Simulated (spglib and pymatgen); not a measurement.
**GdNbO4: one structure**

Given:

```yaml
crystal:
  lattice:
    - [3.58196, -5.56791, 0.00000]
    - [3.58196, 5.56791, 0.00000]
    - [-3.40979, 0.00000, 3.85579]
  atoms:
    - { symbol: Gd, position: [0.12888, 0.87112, 0.75000] }
    - { symbol: Gd, position: [0.87112, 0.12888, 0.25000] }
    - { symbol: Nb, position: [0.60640, 0.39360, 0.75000] }
    - { symbol: Nb, position: [0.39360, 0.60640, 0.25000] }
    - { symbol: O, position: [0.28671, 0.22317, 0.29783] }
    - { symbol: O, position: [0.71329, 0.77683, 0.70217] }
    - { symbol: O, position: [0.77683, 0.71329, 0.20217] }
    - { symbol: O, position: [0.22317, 0.28671, 0.79783] }
    - { symbol: O, position: [0.86878, 0.44816, 0.66153] }
    - { symbol: O, position: [0.13122, 0.55184, 0.33847] }
    - { symbol: O, position: [0.55184, 0.13122, 0.83847] }
    - { symbol: O, position: [0.44816, 0.86878, 0.16153] }
```

Question: Find the space group, the conventional cell and the occupied Wyckoff positions.

Answer: Monoclinic, point group 2/m, Pearson symbol mS24; the primitive cell holds 12 atoms. Sites, in one of the equivalent choices of origin:

Space group C2/c (No. 15); a = 7.1639 Å, b = 11.1358 Å, c = 5.1472 Å, α = 90.00°, β = 131.49°, γ = 90.00°

| atom | site | symmetry | x | y | z |
|---|---|---|---|---|---|
| Gd | 4e | 2 | 0.0000 | 0.1289 | 0.7500 |
| Nb | 4e | 2 | 0.0000 | 0.3936 | 0.2500 |
| O | 8f | 1 | 0.2549 | 0.0318 | 0.2978 |
| O | 8f | 1 | 0.1585 | 0.2897 | 0.1615 |

The structure is the DFT-relaxed one (GGA, GGA+U or r2SCAN) of Materials Project entry mp-19721. (spglib and pymatgen; tolerance 0.01 Å.)
